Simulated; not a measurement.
System: C3H8ClGe, net charge 0, doublet state. It need not be the lowest isomer of its formula. 
Geometry from a B3LYP-D3(BJ)/def2-TZVP optimisation:
SMILES: [CH3][Ge]([CH2])([Cl])[CH3]
```xyz
13

C     -0.8007     1.6055    -0.9996
Ge    -0.0711    -0.0305    -0.2967
C      1.6372    -0.4914    -1.1258
C     -1.3790    -1.4823    -0.3010
Cl     0.3854     0.3510     1.8313
H     -1.8574     1.8358    -0.9349
H     -0.1685     2.3906    -1.3967
H      2.0655    -1.3617    -0.6304
H      1.4911    -0.7173    -2.1828
H      2.3308     0.3432    -1.0328
H     -1.6413    -1.7463    -1.3263
H     -2.2789    -1.1712     0.2277
H     -0.9625    -2.3564     0.1976
```
Charge 0, spin multiplicity 2.

Parts of the frozen-core correlation energy in 6-31G* (hartree). Frozen orbitals: 22; correlated occupied orbitals by spin: 16 and 15; virtual: 77 and 78. Open shells are spin-unrestricted. Spin-orbit coupling is left out. Non-relativistic.

```tsv
term	value
reference (HF)	-2652.84374
MP2 opposite-spin	___
MP2 same-spin	-0.13697
CCSD correlation	___
(T)	___
T1 diagnostic	0.010
largest doubles amplitude	0.022
<S^2> of the reference	0.762
```

Question: What belongs in the gaps?

Answer: 
- MP2 opposite-spin, value: -0.43902
- CCSD correlation, value: -0.64145
- (T), value: -0.01721
